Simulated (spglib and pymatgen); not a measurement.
Space group Pbam (No. 55); a = 8.0890 Å, b = 18.2293 Å, c = 3.6484 Å, α = β = γ = 90.00°

```json
[
 {"atom": "Tb", "site": "4g", "symmetry": "..m", "x": "0.1156", "y": "0.4155", "z": "0.0000"},
 {"atom": "Tb", "site": "4g", "symmetry": "..m", "x": "0.2429", "y": "0.2203", "z": "0.0000"},
 {"atom": "Tb", "site": "2a", "symmetry": "..2/m", "x": "0.0000", "y": "0.0000", "z": "0.0000"},
 {"atom": "In", "site": "4h", "symmetry": "..m", "x": "0.4248", "y": "0.3512", "z": "0.5000"},
 {"atom": "In", "site": "4h", "symmetry": "..m", "x": "0.2900", "y": "0.0680", "z": "0.5000"},
 {"atom": "Pt", "site": "4h", "symmetry": "..m", "x": "0.0260", "y": "0.3038", "z": "0.5000"}
]
```

### Question
Do the factor-group analysis of the Γ-point phonons.

### Answer
Point group mmm, 22 atoms in the primitive cell, 66 modes. Γ = 10Ag + 10B1g + 5B2g + 5B3g + 6Au + 6B1u + 12B2u + 12B3u. Acoustic: B1u + B2u + B3u. IR active: 5B1u + 11B2u + 11B3u. Raman active: 10Ag + 10B1g + 5B2g + 5B3g. Silent: 6Au. (Labels as in phonopy's character tables, standard setting.)

The structure is the DFT-relaxed one (GGA, GGA+U or r2SCAN) of Materials Project entry mp-1208691. (spglib and pymatgen; tolerance 0.01 Å.)
